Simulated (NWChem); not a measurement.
```
                   SMILES    formula  geometry optimised at
-  ----------------------  ---------  ---------------------
A            CO[SiH](F)Cl  CH4ClFOSi    PBE-D3(BJ)/def2-SVP
B                FB(Cl)Cl      BCl2F          PBE0/def2-SVP
C  [OH][Zn]1[NH]C=[NH]->1   CH4N2OZn    PBE-D3(BJ)/def2-SVP
D             [F][Ca][Cl]      CaClF          PBE0/def2-SVP
```

Rank by vertical ionisation energy (ΔSCF), lowest first, as NWChem gives it at BHandHLYP/6-31G*. Flexible species stand in one conformer each, which need not be the lowest.

C (8.49 eV), D (10.90 eV), A (11.33 eV), B (12.12 eV)
